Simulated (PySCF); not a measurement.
Gas-phase reaction: Si(CH3)4 + CH4 = CH3SiH3 + 2 C2H5

Method: PySCF energies plus ideal-gas RRHO corrections (1 bar). S°(298 K) at PBE0/def2-TZVP differs from the NASA 1993 table for C2H5 (+9 J/mol/K); whether the harmonic model or the table's entry is off was not settled. † marks an energy on the PBE0/def2-TZVP geometry and frequencies; other levels use their own. MP2 freezes the core. 6-31G* has spherical d functions here. Open shells (unrestricted): C2H5 (multiplicity 2); the rest are closed-shell singlets. B3LYP is the form with VWN-RPA correlation. MP2 isn't extrapolated to the basis-set limit; its ΔH°(298 K) is 487.2 kJ in def2-SVP and 521.7 kJ in def2-TZVPP. The harmonic model lacks anharmonicity and excited electronic states, which grow with temperature; levels with a mode under 35 cm⁻¹ are left out. Internal rotation in Si(CH3)4, CH3SiH3, C2H5 is treated as a harmonic vibration of one conformer, which makes the entropy rough.

```
level            ΔE electronic, kJ  ΔH°(298 K), kJ  ΔS°(298 K), J/K  ΔG°(600 K), kJ
---------------  -----------------  --------------  ---------------  --------------
B3LYP/6-31G*                   482             450              223             317
HF/6-31G*                      372             341              223             208
HF/def2-TZVP†                  372             342              225             208
MP2/def2-SVP†                  517             487              225             353
MP2/def2-TZVPP†                552             522              225             387
PBE/def2-TZVP†                 505             475              225             341
PBE0/def2-TZVP                 503             473              225             339
LDA/def2-TZVP†                 579             549              225             415
```
ΔH° is lowest at HF/6-31G* and highest at LDA/def2-TZVP†. No reference value is set beside these.
